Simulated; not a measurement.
# Meshes and cutoff for the phonons of AgS (built on the sites of a database entry of CuO), part 3 of 3

Wanted: convergence of the phonons of AgS (built on the sites of a database entry of CuO) against cost.

DFT LDA, scalar-relativistic, plane waves, PAW.

So far, highest frequency on the path or at a solved wavevector (cm⁻¹): step 3 (phonons on a q mesh) 283; step 4 (q mesh 2×2×2) 279; step 10 (k-mesh 8×8×8, q mesh 2×2×2) 285; step 12 (k-mesh 18×18×18, q mesh 2×2×2) 282. The relaxed cell has a = 5.128 Å (conventional setting).

The structure was built from a prototype and need not be the compound's stable phase.

## Step 14: Another cutoff, cutoff 170 eV, q mesh 2×2×2

The cutoff is set to 170 eV on a small fixed q mesh.

Input file input.yaml:

```yaml
crystal:
  lattice:
    - [0.0, 2.5638909926, 2.5638909926]
    - [2.5638909926, 0.0, 2.5638909926]
    - [2.5638909926, 2.5638909926, 0.0]
  atoms:
    - { symbol: Ag, position: [0.0, 0.0, 0.0] }
    - { symbol: S, position: [0.5, 0.5, 0.5] }
kpoints:
  mp_grid: { grid: [12, 12, 12] }
hamiltonian:
  xc: lda
scf:
  occupations: { method: methfessel_paxton, width: 0.15 }
output:
  eigenvalues: true
phonons:
  method: dfpt
  qmesh: [2, 2, 2]
  temperatures: { t_max: 1000, t_step: 50 }
  qpath:
    path:
      - [[0.0, 0.0, 0.0], [0.5, 0.0, 0.5], [0.625, 0.25, 0.625]]
      - [[0.375, 0.375, 0.75], [0.0, 0.0, 0.0], [0.5, 0.5, 0.5], [0.5, 0.25, 0.75], [0.5, 0.0, 0.5]]
    npoints: 10
basis:
  ecutwfc: 170
```

The run is started by

```console
dft run input.yaml --threads 8 --pin off --max-ram 14336MiB --backend cpu --events-out ev --progress --plain --runs-dir out
```

Numbers of over 12 decimals in the logs are rounded to 6 here.

The program printed:

```text
Warning: basis.ecutwfc = 170 eV is below the records' recommended 420 eV, and the density's cutoff is lower with it unless basis.ecutrho_ratio is high enough to keep the records' density cutoff: compare with a run at a higher cutoff
[...]
Crystal: 2 atoms, lattice volume = 33.708 Å³
Basis set: ecut = 170 eV, 169 PW (Γ), exchange–correlation on 32×32×32 points (8 copies of the dense FFT grid, shifted against one another)
Bands: 17, of which v1, the nominal top of the filled ones, is band 13 counted from 1 (12 counted from 0)
Symmetry: 48 space group operations
k-points: 72 of 1728
[...]
SCF iter   1: F=—  HF=-8302.342143 eV  |F-HF|=—  |Δ(HF+E_count)|=         —  Δρ=2.58e-1  dr2=1.43e1  ethr=1.77e-3  ⟨swp⟩=4.9  Hψ=5326  notcnv=0
[...]
SCF iter  10: F=-8295.925138 eV  HF=-8295.925138 eV  |F-HF|=1.82e-12  |Δ(HF+E_count)|=  1.82e-12  S|Δr|=    0.00e0  Δρ=7.21e-8  dr2=1.53e-12  ethr=1.00e-12  ⟨swp⟩=5.8  Hψ=4763  notcnv=0
SCF 1 converged in 10 iterations: F = -8295.925138 eV  dr2 = 1.53e-12
[...]
SCF converged after 10 iterations
[...]
Free energy (F): -8295.925138 eV
[...]
Internal energy: -8295.926261 eV  (E = F + TS)
E sigma→0 (E₀):  -8295.925419 eV
Entropy (-TS):   0.001122 eV (0.561 meV/atom)
Fermi energy:    12.133281 eV
[...]
--- Band table (eV; the first three rows and the last of 72) ---
  k-point 0: bands = [... 9 lower, 6.8241, 11.3181, 11.3181, 11.3181, 15.2158, 23.2418, 23.2418, 23.2418]
  k-point 1: bands = [... 9 lower, 6.8584, 10.8859, 11.4417, 11.4417, 15.7211, 22.3035, 23.2017, 23.2017]
  k-point 2: bands = [... 9 lower, 6.7668, 10.0513, 11.7724, 11.7724, 16.7018, 21.1714, 22.6150, 22.6150]
  k-point 71: bands = [... 9 lower, 7.7427, 8.8839, 8.8839, 9.8178, 17.5466, 20.9476, 20.9476, 21.0261]
[...]
ASR residual: 4.335e-5 → 0.000e0 eV/Å²; symmetrization residual: 7.805e-6 eV/Å²
  ASR residual per site (eV/Å²): 1.34e-5 4.34e-5
  Γ frequencies (cm⁻¹): 0.00 0.00 0.00 239.46 239.46 239.46
--- Phonons (arbitrary-q DFPT): 3 irreducible q on the 2×2×2 mesh ---
[...]
interpolated dispersion: 62 rows × 6 modes
[...]
```

Run time: 6.2 s. Hardware: 8 threads of Arm Neoverse V2, shared host; peak memory 0.58 GiB; 39 s of CPU time.

The run finished; it serves as a test, and its numbers are not taken as the result.

## Step 15: Another cutoff, cutoff 230 eV, q mesh 2×2×2

The cutoff is set to 230 eV on a small fixed q mesh.

input.yaml, as its differences from that of step 14:

```diff
@@ -26,2 +26,2 @@
 basis:
-  ecutwfc: 170
+  ecutwfc: 230
```

The program printed:

```text
[...]
Crystal: 2 atoms, lattice volume = 33.708 Å³
Basis set: ecut = 230 eV, 283 PW (Γ), exchange–correlation on 36×36×36 points (8 copies of the dense FFT grid, shifted against one another)
Bands: 17, of which v1, the nominal top of the filled ones, is band 13 counted from 1 (12 counted from 0)
Symmetry: 48 space group operations
k-points: 72 of 1728
[...]
SCF iter   1: F=—  HF=-8324.490226 eV  |F-HF|=—  |Δ(HF+E_count)|=         —  Δρ=5.75e-2  dr2=5.68e-1  ethr=1.77e-3  ⟨swp⟩=4.9  Hψ=5596  notcnv=0
[...]
SCF iter   9: F=-8324.223945 eV  HF=-8324.223945 eV  |F-HF|=0.00e0  |Δ(HF+E_count)|=  1.42e-10  S|Δr|=    0.00e0  Δρ=1.09e-7  dr2=2.45e-12  ethr=1.00e-12  ⟨swp⟩=4.4  Hψ=5283  notcnv=0
SCF 1 converged in 9 iterations: F = -8324.223945 eV  dr2 = 2.45e-12
[...]
SCF converged after 9 iterations
[...]
Free energy (F): -8324.223945 eV
[...]
Internal energy: -8324.221198 eV  (E = F + TS)
E sigma→0 (E₀):  -8324.223258 eV
Entropy (-TS):   -0.002747 eV (-1.374 meV/atom)
Fermi energy:    12.267383 eV
[...]
--- Band table (eV; the first three rows and the last of 72) ---
  k-point 0: bands = [... 9 lower, 7.6368, 11.1604, 11.1604, 11.1604, 15.1016, 22.6319, 22.6319, 22.6319]
  k-point 1: bands = [... 9 lower, 7.6969, 10.7494, 11.3640, 11.3640, 15.5979, 21.8096, 22.6033, 22.6033]
  k-point 2: bands = [... 9 lower, 7.7975, 9.9681, 11.8157, 11.8157, 16.5589, 20.7773, 22.1187, 22.1187]
  k-point 71: bands = [... 9 lower, 8.8764, 9.2699, 9.2699, 10.2538, 17.6035, 20.6691, 20.6966, 20.6966]
[...]
ASR residual: 3.804e-5 → 0.000e0 eV/Å²; symmetrization residual: 1.466e-7 eV/Å²
  ASR residual per site (eV/Å²): 3.40e-5 3.80e-5
  Γ frequencies (cm⁻¹): 0.00 0.00 0.00 243.17 243.17 243.17
--- Phonons (arbitrary-q DFPT): 3 irreducible q on the 2×2×2 mesh ---
[...]
interpolated dispersion: 62 rows × 6 modes
[...]
```

It took 7.5 s on 8 threads; peak memory 0.61 GiB; 48 s of CPU time.

The run finished; it serves as a test, and its numbers are not taken as the result.

## Step 16: Another cutoff, cutoff 290 eV, q mesh 2×2×2

The cutoff is set to 290 eV on a small fixed q mesh.

input.yaml, as its differences from that of step 15:

```diff
@@ -26,2 +26,2 @@
 basis:
-  ecutwfc: 230
+  ecutwfc: 290
```

The program printed:

```text
[...]
Crystal: 2 atoms, lattice volume = 33.708 Å³
Basis set: ecut = 290 eV, 339 PW (Γ), exchange–correlation on 48×48×48 points (8 copies of the dense FFT grid, shifted against one another)
Bands: 17, of which v1, the nominal top of the filled ones, is band 13 counted from 1 (12 counted from 0)
Symmetry: 48 space group operations
k-points: 72 of 1728
[...]
SCF iter   1: F=—  HF=-8327.458288 eV  |F-HF|=—  |Δ(HF+E_count)|=         —  Δρ=1.41e-2  dr2=4.06e-2  ethr=1.77e-3  ⟨swp⟩=5.0  Hψ=5746  notcnv=0
[...]
SCF iter   9: F=-8327.441502 eV  HF=-8327.441502 eV  |F-HF|=3.64e-12  |Δ(HF+E_count)|=  3.64e-12  S|Δr|=    0.00e0  Δρ=3.09e-8  dr2=1.78e-13  ethr=1.00e-12  ⟨swp⟩=5.4  Hψ=4647  notcnv=0
SCF 1 converged in 9 iterations: F = -8327.441502 eV  dr2 = 1.78e-13
[...]
SCF converged after 9 iterations
[...]
Free energy (F): -8327.441502 eV
[...]
Internal energy: -8327.439891 eV  (E = F + TS)
E sigma→0 (E₀):  -8327.441099 eV
Entropy (-TS):   -0.001611 eV (-0.806 meV/atom)
Fermi energy:    12.313013 eV
[...]
--- Band table (eV; the first three rows and the last of 72) ---
  k-point 0: bands = [... 9 lower, 7.8641, 11.1738, 11.1738, 11.1738, 15.0933, 22.6449, 22.6449, 22.6449]
  k-point 1: bands = [... 9 lower, 7.8869, 10.7574, 11.3616, 11.3616, 15.5842, 21.7800, 22.5659, 22.5659]
  k-point 2: bands = [... 9 lower, 7.9914, 10.0185, 11.8307, 11.8307, 16.5429, 20.7495, 22.0544, 22.0544]
  k-point 71: bands = [... 9 lower, 9.1149, 9.3702, 9.3702, 10.2952, 17.5949, 20.5244, 20.6586, 20.6586]
[...]
ASR residual: 8.656e-6 → 0.000e0 eV/Å²; symmetrization residual: 7.786e-6 eV/Å²
  ASR residual per site (eV/Å²): 8.66e-6 5.96e-6
  Γ frequencies (cm⁻¹): 0.00 0.00 0.00 252.98 252.98 252.98
--- Phonons (arbitrary-q DFPT): 3 irreducible q on the 2×2×2 mesh ---
[...]
interpolated dispersion: 62 rows × 6 modes
[...]
```

Wall time 11 s (8 threads); peak memory 0.72 GiB; 78 s of CPU time.

The run finished; it serves as a test, and its numbers are not taken as the result.

## Step 17: Another cutoff, cutoff 360 eV, q mesh 2×2×2

The cutoff is set to 360 eV on a small fixed q mesh.

input.yaml, as its differences from that of step 16:

```diff
@@ -26,2 +26,2 @@
 basis:
-  ecutwfc: 290
+  ecutwfc: 360
```

The program printed:

```text
[...]
Crystal: 2 atoms, lattice volume = 33.708 Å³
Basis set: ecut = 360 eV, 531 PW (Γ), exchange–correlation on 48×48×48 points (8 copies of the dense FFT grid, shifted against one another)
Bands: 17, of which v1, the nominal top of the filled ones, is band 13 counted from 1 (12 counted from 0)
Symmetry: 48 space group operations
k-points: 72 of 1728
[...]
k-point 71: bands = [... 9 lower, 9.1374, 9.3892, 9.3892, 10.3083, 17.5893, 20.4957, 20.6498, 20.6498]
[...]
ASR residual: 3.744e-6 → 0.000e0 eV/Å²; symmetrization residual: 4.467e-6 eV/Å²
  ASR residual per site (eV/Å²): 3.74e-6 3.22e-6
  Γ frequencies (cm⁻¹): 0.00 0.00 0.00 248.75 248.75 248.75
--- Phonons (arbitrary-q DFPT): 3 irreducible q on the 2×2×2 mesh ---
[...]
interpolated dispersion: 62 rows × 6 modes
[...]
[key lines of the parts left out:]
SCF converged after 9 iterations
Free energy (F): -8327.670867 eV
Fermi energy:    12.323643 eV
```

Elapsed: 13 s, on 8 threads; peak memory 0.83 GiB; 89 s of CPU time.

The highest optical mode at the zone centre (no LO-TO term) is 248.8 cm⁻¹, +0.1 cm⁻¹ against the base run.

## Step 18: Another cutoff, cutoff 550 eV, q mesh 2×2×2

The cutoff is set to 550 eV on a small fixed q mesh.

input.yaml, as its differences from that of step 17:

```diff
@@ -26,2 +26,2 @@
 basis:
-  ecutwfc: 360
+  ecutwfc: 550
```

The program printed:

```text
[...]
Crystal: 2 atoms, lattice volume = 33.708 Å³
Basis set: ecut = 550 eV, 965 PW (Γ), exchange–correlation on 60×60×60 points (8 copies of the dense FFT grid, shifted against one another)
Bands: 17, of which v1, the nominal top of the filled ones, is band 13 counted from 1 (12 counted from 0)
Symmetry: 48 space group operations
k-points: 72 of 1728
[...]
k-point 71: bands = [... 9 lower, 9.1379, 9.3894, 9.3894, 10.3082, 17.5884, 20.4930, 20.6474, 20.6474]
[...]
ASR residual: 1.398e-5 → 0.000e0 eV/Å²; symmetrization residual: 2.433e-6 eV/Å²
  ASR residual per site (eV/Å²): 1.40e-5 5.96e-6
  Γ frequencies (cm⁻¹): 0.00 0.00 0.00 248.67 248.67 248.67
--- Phonons (arbitrary-q DFPT): 3 irreducible q on the 2×2×2 mesh ---
[...]
interpolated dispersion: 62 rows × 6 modes
[...]
[key lines of the parts left out:]
SCF converged after 9 iterations
Free energy (F): -8327.675859 eV
Fermi energy:    12.323788 eV
```

It took 24 s on 8 threads; peak memory 1.1 GiB; 2.9 min of CPU time.

Frequencies (cm⁻¹) solved at each irreducible wavevector; negative means imaginary. Frequencies by wavevector, by row:

| q in reciprocal lattice units | star | mode 1 | mode 2 | mode 3 | mode 4 | mode 5 | mode 6 |
| --- | --- | --- | --- | --- | --- | --- | --- |
| 0 0 0 | 1 | 0 | 0 | 0 | 248.7 | 248.7 | 248.7 |
| 0 0 -0.5 | 4 | -93.9 | -93.9 | 119.9 | 119.9 | 152.1 | 243.2 |
| 0 -0.5 -0.5 | 3 | 58.1 | 58.1 | 97 | 264.2 | 264.2 | 279.2 |

The highest optical mode at the zone centre (no LO-TO term) is 248.7 cm⁻¹, -0.0 cm⁻¹ against the base run.

## Step 19: What came out

```yaml
highest_optical_mode_at_the_zone_centre_no_lo_to_term_k_mesh_4x4x4: 237 cm⁻¹
highest_optical_mode_at_the_zone_centre_no_lo_to_term_k_mesh_6x6x6: 242 cm⁻¹
highest_optical_mode_at_the_zone_centre_no_lo_to_term_k_mesh_8x8x8: 261 cm⁻¹
highest_optical_mode_at_the_zone_centre_no_lo_to_term_k_mesh_12x12x12: 249 cm⁻¹
highest_optical_mode_at_the_zone_centre_no_lo_to_term_k_mesh_18x18x18: 252 cm⁻¹
highest_optical_mode_at_the_zone_centre_no_lo_to_term_cutoff_170_ev: 239 cm⁻¹
highest_optical_mode_at_the_zone_centre_no_lo_to_term_cutoff_230_ev: 243 cm⁻¹
highest_optical_mode_at_the_zone_centre_no_lo_to_term_cutoff_290_ev: 253 cm⁻¹
highest_optical_mode_at_the_zone_centre_no_lo_to_term_cutoff_360_ev: 249 cm⁻¹
highest_optical_mode_at_the_zone_centre_no_lo_to_term_cutoff_550_ev: 249 cm⁻¹
```

**Reading.** The base run has imaginary modes (down to 118i cm⁻¹), and the series also tests whether they stay. Over the whole q mesh series, coarse runs included, the lowest frequency on the path runs from -113.9 to -36.7 cm⁻¹; the two finest runs still differ by up to 16.6 cm⁻¹, so convergence is not shown. Over the whole k mesh series, coarse runs included, the lowest mode on the q mesh (acoustic modes at Γ apart) runs from -136.1 to -75.5 cm⁻¹; the two finest runs still differ by up to 18.4 cm⁻¹ in a solved mode, so convergence is not shown. Over the whole cutoff series, coarse runs included, the lowest mode on the q mesh (acoustic modes at Γ apart) runs from -96.0 to -73.8 cm⁻¹; from 360 eV on all solved modes stay within 0.3 cm⁻¹ of the finest run (550 eV), against a tolerance of 2.8. All runs share the cell relaxed at the base settings, which is not exactly at rest under another k mesh or cutoff. With no gap, or one that is small against the smearing, the frequencies hang on the k mesh and the smearing, most of all near Kohn anomalies. The phonon runs are without spin polarisation, although the cell has an odd electron count. The starting cell was built on a prototype and not taken from a measurement, so the phase need not exist. These are harmonic frequencies at zero temperature: anharmonic shifts, linewidths and thermal expansion are left out.

[Logs are printed without paths, hosts, clocks, repeated set-up lines and the standing remarks that a program may print on its own settings, such as how far it seeks lower states.]

[Hosts, paths, dates, database ids (printed as entryN), source tags and the programs' standing remarks are cut or masked in the printed files.]
